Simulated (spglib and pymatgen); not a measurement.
# Y5Co19P12: one structure

```cif
data_Co19P12Y5
_chemical_formula_sum 'Y5 Co19 P12'
_space_group_name_H-M_alt 'P-62m'
_space_group_IT_number 189
_space_group_name_Hall 'P -6 -2'
_cell_length_a 11.89268
_cell_length_b 11.89268
_cell_length_c 3.67201
_cell_angle_alpha 90.000
_cell_angle_beta 90.000
_cell_angle_gamma 120.000
loop_
_atom_site_label
_atom_site_type_symbol
_atom_site_symmetry_multiplicity
_atom_site_Wyckoff_symbol
_atom_site_fract_x
_atom_site_fract_y
_atom_site_fract_z
_atom_site_occupancy
Y1 Y 2 d 0.33333 0.66667 0.50000 1
Y2 Y 3 f 0.00000 0.18820 0.00000 1
Co1 Co 6 k 0.20040 0.37780 0.50000 1
Co2 Co 3 g 0.44560 0.44560 0.50000 1
Co3 Co 6 j 0.12460 0.48400 0.00000 1
Co4 Co 3 f 0.28470 0.28470 0.00000 1
Co5 Co 1 b 0.00000 0.00000 0.50000 1
P1 P 3 g 0.63060 0.63060 0.50000 1
P2 P 6 j 0.31230 0.47890 0.00000 1
P3 P 3 g 0.18000 0.18000 0.50000 1
```

Problem. List the strongest reflections for neutron radiation (λ = 1.5401 Å).

Solution. Simulated powder pattern, neutron, λ = 1.5401 Å (kinematic, ideal powder, no thermal factors, coherent scattering alone; the 30 strongest lines at most, above 1 %, up to 2θ = 90°):

```tsv
2θ (°)	d (Å)	I/Imax (%)	hkl
31.28	2.857	23	(3 1 -4 0)
33.51	2.671	51	(2 1 -3 1)
35.76	2.508	38	(3 0 -3 1)
38.93	2.311	100	(2 2 -4 1)
39.94	2.255	58	(3 1 -4 1)
40.07	2.248	37	(4 1 -5 0)
43.90	2.060	13	(5 0 -5 0)
47.37	1.917	17	(4 1 -5 1)
49.20	1.850	17	(5 1 -6 0)
49.60	1.836	60	(0002)
50.76	1.797	18	(5 0 -5 1)
52.40	1.744	22	(3 3 -6 1)
53.31	1.717	68	(6 0 -6 0)
59.81	1.544	15	(3 1 -4 2)
60.11	1.538	65	(4 3 -7 1)
65.58	1.422	33	(4 1 -5 2)
67.95	1.378	11	(4 4 -8 1)
68.37	1.371	13	(5 0 -5 2)
72.45	1.303	20	(5 1 -6 2)
74.05	1.279	27	(7 1 -8 1)
75.78	1.254	82	(6 0 -6 2)
78.01	1.223	15	(6 3 -9 1)
80.62	1.190	36	(7 2 -9 1)
80.71	1.189	24	(5 5 -10 0)
82.52	1.168	12	(2 1 -3 3)
83.81	1.153	10	(3 0 -3 3)
85.74	1.132	31	(2 2 -4 3)
86.38	1.125	19	(3 1 -4 3)
86.43	1.125	24	(6 4 -10 1)
88.35	1.105	27	(7 3 -10 1)
```

Structure: Materials Project mp-1216287, relaxed with DFT. Worked out with spglib and pymatgen to 0.01 Å.
